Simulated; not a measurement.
System: sum formula SiNHCl$_{3}$, net charge -1, singlet state. It need not be the lowest isomer of its formula. Whether it binds its extra electron was not tested at this geometry. 
Coordinates optimised at B3LYP-D3(BJ)/def2-TZVP:
```xyz
6

Si     0.4767     0.0976     0.0790
Cl    -0.0308    -1.3090    -1.4598
Cl    -0.5393    -0.6887     1.7419
Cl    -0.8077     1.7140    -0.5051
N      2.0215     0.3844     0.4279
H      2.5998     0.7663    -0.3109
```
Charge -1, spin multiplicity 1.

Basis-set convergence of Hartree-Fock and CCSD correlation energies (hartree) with the program. Cores are frozen in the correlated levels unless marked. No spin-orbit coupling. Non-relativistic. This anion needs diffuse functions, which these sets lack.

```tsv
basis	functions	E(HF)	E(corr, CCSD)
cc-pV(D+d)Z	111	-1722.68297	-0.72117
cc-pV(T+d)Z	200	-1722.76965	-0.95122
cc-pV(Q+d)Z	341	-1722.79069	-1.03104
cc-pV(5+d)Z	546	…	…
```

Problem. Fill in the missing entries.

Solution. 
- cc-pV(5+d)Z, E(HF): -1722.79501
- cc-pV(5+d)Z, E(corr, CCSD): -1.05762
